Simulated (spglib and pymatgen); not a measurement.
CsSmCdSe3: orthorhombic, a = 4.3628 Å, b = 16.3696 Å, c = 11.3859 Å, α = 90.00°, β = 90.00°, γ = 90.00°.

Q: Compute d for (032) and (2 2 -1) and their interplanar angle.

A: d(032) = 3.939 Å, d(2 2 -1) = 2.073 Å, angle between normals 86.7°; both lie in the zone [-7 4 -6].

Q: Give the spacings of the planes (213) and (223) and the angle between them.

A: d(213) = 1.879 Å, d(223) = 1.843 Å, angle between normals 6.4°; both lie in the zone [-3 0 2].

Q: Compute d for (-1 0 3) and (2 -2 1) and their interplanar angle.

A: d(-1 0 3) = 2.863 Å, d(2 -2 1) = 2.073 Å, angle between normals 119.1°; both lie in the zone [672].

Structure: Materials Project mp-510062, relaxed with DFT. (spglib and pymatgen; tolerance 0.01 Å.)
